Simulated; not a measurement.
We look at the strain energy of C, cell A over cell B. The value is E(A) − E(B), in meV per atom.

A: C (I4₁/amd), 8 atoms in the cell, strained: lattice held at the given values, k-point mesh 8×8×8 on the run's own vectors.
```
CELL_PARAMETERS angstrom
      3.77440     0.00000     0.00000
      0.00000     3.54366     0.00000
      0.00000     0.00000     3.54366
ATOMIC_POSITIONS crystal
  C  0.50000 0.00000 0.50000
  C  0.25000 0.25000 0.25000
  C  0.50000 0.50000 0.00000
  C  0.25000 0.75000 0.75000
  C  0.00000 0.00000 0.00000
  C  0.75000 0.25000 0.75000
  C  0.00000 0.50000 0.50000
  C  0.75000 0.75000 0.25000
```

B: C (diamond, Fd-3m), 8 atoms in the cell, strained: lattice held at the given values, k-point mesh 8×8×8 on the run's own vectors.
```xyz
8
Lattice="3.5608 0.0000 0.0000 0.0000 3.5608 0.0000 0.0000 0.0000 3.5608" Properties=species:S:1:pos:R:3 pbc="T T T"
C      1.7804     0.0000     1.7804
C      0.8902     0.8902     0.8902
C      1.7804     1.7804     0.0000
C      0.8902     2.6706     2.6706
C      0.0000     0.0000     0.0000
C      2.6706     0.8902     2.6706
C      0.0000     1.7804     1.7804
C      2.6706     2.6706     0.8902
```

All numbers come from an electronic-structure code, plane waves with PAW, the program's default PAW set, cutoff 420 eV, 500 eV for r2SCAN. The structures are at rest with PBE, within the held lattices; other levels are single points on them. HSE06 runs on coarser k-point meshes, mended by the PBE difference between the two meshes. Neutral cells; Fermi-Dirac smearing of at most 0.05 eV in the solids, energies taken to zero width. The lattices are those relaxed with PBE or held as stated, so at other levels the solids can be strained, which adds to the spread. A dispersion term (D3(BJ), or D4 for r2SCAN) was computed beside these levels and is taken off wherever the name lacks it. The PAW files were made for PBE and serve at the other functionals too. Space groups of crystals are read within 0.01 Å. Static lattices, no vibrational contributions. Cells are local rest points, mostly with their start's symmetry. No phonons were computed, so the higher form may be unstable once its symmetry is let go.

Question: Predict the value from r2SCAN.

Answer: 67 meV/atom for A less B, so C (diamond, Fd-3m) (B) lies lower.

Question: What do the other levels give, and how wide is the spread?

Answer: 
```json
[
 {"Method": "PBE", "value (meV/atom)": "56", "less r2SCAN": "-11"},
 {"Method": "HSE06", "value (meV/atom)": "76", "less r2SCAN": "9"}
]
```

The levels shown span 20 meV/atom, from PBE (56) to HSE06 (76).
